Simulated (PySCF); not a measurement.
Gas-phase reaction: 2 GaF + 4 CF₃ → Ga₂F₆ + 4 CF₂

Computed with PySCF and rigid-rotor harmonic-oscillator thermochemistry at 1 bar. † marks an energy on the PBE0/def2-TZVP geometry and frequencies; other levels use their own. MP2 and CCSD(T) freeze the core. 6-31G* has spherical d functions here. Open shells (unrestricted): CF₃ (multiplicity 2); the rest are closed-shell singlets. B3LYP is the form with VWN-RPA correlation. Ga: all electrons, no relativistic terms. Ga₂F₆: computed as isolated molecules; such fragments, hydroxides, amides, oligomers or adducts are transient or little studied in the gas. MP2 isn't extrapolated to the basis-set limit; its ΔH°(298 K) is -391.1 kJ in def2-SVP and -423.7 kJ in def2-TZVPP. CCSD(T) isn't extrapolated to the basis-set limit. The harmonic model lacks anharmonicity and excited electronic states, which grow with temperature; levels with a mode under 35 cm⁻¹ are left out. Soft modes under 120 cm⁻¹ make the harmonic entropy rough for Ga₂F₆.

ΔH° and ΔS° at 298 K: B3LYP/6-31G* -236 kJ, -125 J/K; BLYP/def2-TZVP† -259 kJ, -122 J/K; CCSD(T)/def2-SVP† -397 kJ, -122 J/K; MP2/def2-SVP† -391 kJ, -122 J/K; PBE/def2-SVP -198 kJ, -119 J/K; PBE/def2-TZVP† -227 kJ, -122 J/K.

Q: With the heat capacities included, give log10 K (1 bar) at 600, 800, 1000, 1400, 1800 K from B3LYP/6-31G*, BLYP/def2-TZVP†, CCSD(T)/def2-SVP†, MP2/def2-SVP†, PBE/def2-SVP, PBE/def2-TZVP†.

A: 
| T (K) | B3LYP/6-31G* | BLYP/def2-TZVP† | CCSD(T)/def2-SVP† | MP2/def2-SVP† | PBE/def2-SVP | PBE/def2-TZVP† |
|---|---|---|---|---|---|---|
| 600 | 14.4 | 16.5 | 28.5 | 28.0 | 11.3 | 13.7 |
| 800 | 9.5 | 11.1 | 20.1 | 19.7 | 7.3 | 9.0 |
| 1000 | 6.6 | 7.9 | 15.1 | 14.8 | 4.9 | 6.2 |
| 1400 | 3.4 | 4.3 | 9.5 | 9.3 | 2.2 | 3.1 |
| 1800 | 1.6 | 2.4 | 6.4 | 6.2 | 0.8 | 1.5 |
